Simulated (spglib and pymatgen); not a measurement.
**LuAl₂: one structure**

A powder of LuAl₂ is cubic.

Simulated powder pattern, Cu Kα, λ = 1.54184 Å (kinematic, ideal powder, no thermal factors, no anomalous dispersion; the 18 strongest lines at most, above 1 %, up to 2θ = 90°):

```tsv
2θ (°)	I/Imax (%)
19.94	65
32.85	100
38.72	96
40.52	3.5
47.14	9.3
51.66	18
58.64	40
62.58	32
68.87	21
72.51	13
78.43	17
81.91	11
83.07	1.2
87.66	2.3
```

Question: Index the lines and give the lattice centring and cell parameters.

Answer: With 1/d² = (h² + k² + l²)/a², the values of sin²θ stand in the ratios 3 : 8 : 11 : 12 : 16 : 19 : 24 : 27 : 32 : 35 : 40 : 43 : 44 : 48. Centring F, a = 7.712 Å, b = 7.712 Å, c = 7.712 Å, α = 90.00°, β = 90.00°, γ = 90.00°. Lines: 19.94° (111), 32.85° (220), 38.72° (311), 40.52° (222), 47.14° (400), 51.66° (331), 58.64° (422), 62.58° (511)+(333), 68.87° (440), 72.51° (531), 78.43° (620), 81.91° (533), 83.07° (622), 87.66° (444). The structure behind the pattern has space group Fd-3m, origin choice 1 (No. 227); the lines alone need not fix it.

Coordinates from mp-1234 of the Materials Project (computed, not measured). Worked out with spglib and pymatgen to 0.01 Å.
